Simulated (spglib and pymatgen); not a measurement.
TlPPt$_{5}$ in P4/mmm

```cif
data_PPt5Tl
_chemical_formula_sum 'Tl1 P1 Pt5'
_space_group_name_H-M_alt 'P4/mmm'
_space_group_IT_number 123
_space_group_name_Hall '-P 4 2'
_cell_length_a 3.97568
_cell_length_b 3.97568
_cell_length_c 7.15379
_cell_angle_alpha 90.000
_cell_angle_beta 90.000
_cell_angle_gamma 90.000
loop_
_atom_site_label
_atom_site_type_symbol
_atom_site_symmetry_multiplicity
_atom_site_Wyckoff_symbol
_atom_site_fract_x
_atom_site_fract_y
_atom_site_fract_z
_atom_site_occupancy
Tl1 Tl 1 c 0.50000 0.50000 0.00000 1
P1 P 1 b 0.00000 0.00000 0.50000 1
Pt1 Pt 4 i 0.00000 0.50000 0.30298 1
Pt2 Pt 1 a 0.00000 0.00000 0.00000 1
```

Problem. How many optical modes are there at Γ, of which symmetry, and which show in IR and Raman spectra?

Solution. Point group 4/mmm, 7 atoms in the primitive cell, 21 modes. Γ = A1g + B1g + 2Eg + 4A2u + B2u + 5Eu. Acoustic: A2u + Eu. IR active: 3A2u + 4Eu. Raman active: A1g + B1g + 2Eg. Silent: B2u. (Labels as in phonopy's character tables, standard setting.)

Problem. Which tensor components does the point group allow?

Solution. Point group: 4/mmm
Centre of inversion: yes
Chiral (Sohncke) group: no
Spontaneous polarisation: forbidden
Dielectric tensor: 2 independent; non-zero ε11, ε22, ε33
Piezoelectric tensor: all zero
Elastic tensor: 6 independent; non-zero C11, C12, C13, C22, C23, C33, C44, C55, C66

(Cartesian frame: a along x, b in the xy plane; Voigt indices.)

The structure is the DFT-relaxed one (GGA, GGA+U or r2SCAN) of Materials Project entry mp-1025383. By spglib and pymatgen, symprec 0.01 Å.
